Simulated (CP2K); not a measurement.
## Converging shifted k-point meshes: PbS (I4mm, 2 atoms in the cell)

```yaml
crystal:
  lattice:
    - [4.17921, 0.00000, 0.00000]
    - [2.08961, 3.61931, 0.00000]
    - [2.08961, 1.20643, 3.41231]
  atoms:
    - { symbol: Pb, position: [0.00846, 0.00846, 0.99154] }
    - { symbol: S, position: [0.50000, 0.50000, 0.50000] }
```

Method of the run: PBEsol, GPW, DZVP-MOLOPT-SR-GTH basis, GTH-PBE potentials (GTH_POTENTIALS) (CP2K).

Base settings: CUTOFF = 400 Ry; REL_CUTOFF = 50 Ry; SMEAR/METHOD = FERMI_DIRAC; ELECTRONIC_TEMPERATURE = 232.09 K; KPOINTS/SCHEME = MONKHORST-PACK 3 3 3; XC_FUNCTIONAL = PBE:PBESOL; Pb/BASIS_SET = DZVP-MOLOPT-SR-GTH; Pb/POTENTIAL = GTH-PBE-q4; S/BASIS_SET = DZVP-MOLOPT-SR-GTH; S/POTENTIAL = GTH-PBE-q6.

Shifted meshes do not hold Γ, so a gap read on them misses any band edge there.

Only quantities that move along the ladder and can be compared are tabulated.

The starting cell has typed, rounded lattice constants, without a prior relaxation at this level. Its lattice was rescaled by up to half a per cent. One atom was moved a little off its site on purpose. Spin-orbit coupling is off. Values carry the incompleteness of an atom-centred basis. The potentials were made for another functional than the one used.

| KPOINTS/SCHEME | free energy less the last step's (meV/atom) | pressure (GPa) | largest difference of a force vector from the last step's (eV/Å) | gap on the mesh (eV) |
|---|---|---|---|---|
| MONKHORST-PACK 2 2 2 | -279.26 | -1.28 | 0.078 | 3.645 |
| MACDONALD 3 3 3 0.1666666667 0.1666666667 0.1666666667 | 49.64 | 2.05 | 0.105 | 0.247 |
| MONKHORST-PACK 4 4 4 | -10.01 | 1.36 | 0.016 | 1.629 |
| MACDONALD 5 5 5 0.1 0.1 0.1 | 1.65 | 1.53 | 0.023 | 0.247 |
| MONKHORST-PACK 6 6 6 | -0.32 | 1.50 | 0.005 | 1.079 |
| MACDONALD 7 7 7 0.07142857143 0.07142857143 0.07142857143 | 0.09 | 1.51 | 0.007 | 0.246 |
| MONKHORST-PACK 8 8 8 | -0.06 | 1.50 | 0.001 | 0.791 |
| MACDONALD 9 9 9 0.05555555556 0.05555555556 0.05555555556 | 0.05 | 1.51 | 0.002 | 0.246 |
| MONKHORST-PACK 10 10 10 | -0.04 | 1.50 | 0.001 | 0.628 |
| MACDONALD 11 11 11 0.04545454545 0.04545454545 0.04545454545 | 0.02 | 1.51 | 0.001 | 0.246 |
| MACDONALD 13 13 13 0.03846153846 0.03846153846 0.03846153846 | 0.01 | 1.50 | 0.000 | 0.246 |
| MONKHORST-PACK 14 14 14 | -0.01 | 1.50 | 0.000 | 0.464 |
| MACDONALD 15 15 15 0.03333333333 0.03333333333 0.03333333333 | 0.00 | 1.50 | 0.000 | 0.246 |

Coarsest KPOINTS/SCHEME that holds the forces within 0.005 eV/Å of the last step, with all finer ones: MONKHORST-PACK 8 8 8; the step before is off by 0.007 eV/Å.

Coarsest KPOINTS/SCHEME that holds the pressure within 0.2 GPa of the last step, with all finer ones: MONKHORST-PACK 4 4 4; the step before is off by 0.54 GPa.

The gap on the mesh jumps up and down from mesh to mesh; it is no smooth measure of convergence.
